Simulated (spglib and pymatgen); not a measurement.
CaFeSeO in Pnma

```cif
data_Ca4Fe4O4Se4
_chemical_formula_sum 'Ca4 Fe4 Se4 O4'
_space_group_name_H-M_alt 'Pnma'
_space_group_IT_number 62
_space_group_name_Hall '-P 2ac 2n'
_cell_length_a 6.03420
_cell_length_b 3.93730
_cell_length_c 13.49444
_cell_angle_alpha 90.000
_cell_angle_beta 90.000
_cell_angle_gamma 90.000
loop_
_atom_site_label
_atom_site_type_symbol
_atom_site_symmetry_multiplicity
_atom_site_Wyckoff_symbol
_atom_site_fract_x
_atom_site_fract_y
_atom_site_fract_z
_atom_site_occupancy
Ca1 Ca 4 c 0.24889 0.25000 0.41842 1
Fe1 Fe 4 c 0.11235 0.25000 0.70558 1
Se1 Se 4 c 0.24229 0.25000 0.09442 1
O1 O 4 c 0.20727 0.75000 0.32742 1
```

Q: Decompose the zone-centre vibrations into irreducible representations and say which are IR or Raman active.

A: Point group mmm, 16 atoms in the primitive cell, 48 modes. Γ = 8Ag + 4B1g + 8B2g + 4B3g + 4Au + 8B1u + 4B2u + 8B3u. Acoustic: B1u + B2u + B3u. IR active: 7B1u + 3B2u + 7B3u. Raman active: 8Ag + 4B1g + 8B2g + 4B3g. Silent: 4Au. (Labels as in phonopy's character tables, standard setting.)

The structure is the DFT-relaxed one (GGA, GGA+U or r2SCAN) of Materials Project entry mp-1104614. Analysis: spglib and pymatgen, 0.01 Å.
